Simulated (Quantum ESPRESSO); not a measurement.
K₂LiAsF₆, space group Fm-3m (No. 225):

```
K2LiAsF6
1.0
    0.00000     4.17240     4.17240
    4.17240     0.00000     4.17240
    4.17240     4.17240     0.00000
K Li As F
2 1 1 6
Direct
  0.75000   0.75000   0.75000
  0.25000   0.25000   0.25000
  0.50000   0.50000   0.50000
  0.00000   0.00000   0.00000
  0.75645   0.24355   0.24355
  0.24355   0.75645   0.75645
  0.24355   0.75645   0.24355
  0.75645   0.24355   0.75645
  0.24355   0.24355   0.75645
  0.75645   0.75645   0.24355
```
The cell was made here from a computed Materials Project entry: F5 and its equivalents moved by 0.04 Å along (-1.00, 0.00, 0.00), space group kept. The parent is K2LiAsF6 in Fm-3m; whether this form has been observed was not checked. Stability against distortions was not tested.

| site | Wyckoff letter | site symmetry |
|---|---|---|
| K | c | -43m |
| Li | b | m-3m |
| As | a | m-3m |
| F | e | 4mm |

Cores are frozen. Against all-electron runs on small test molecules, this scheme's |Vzz| missed by −6 to +4 % (−29 % in KF) on F.

### Question
Where does symmetry force the field gradient to vanish or to be axial, and what does the PAW reconstruction of the field gradient on a scalar-relativistic PBE ground state (a modified build of Quantum ESPRESSO, JTH datasets) give?

### Answer
```csv
site,by symmetry,Vzz (a.u.),η_Q
K,vanishes (cubic site),0,–
Li,vanishes (cubic site),0,–
As,vanishes (cubic site),0,–
F,"axial, η = 0 (an axis of order 3 or more)",0.784,0.00
```
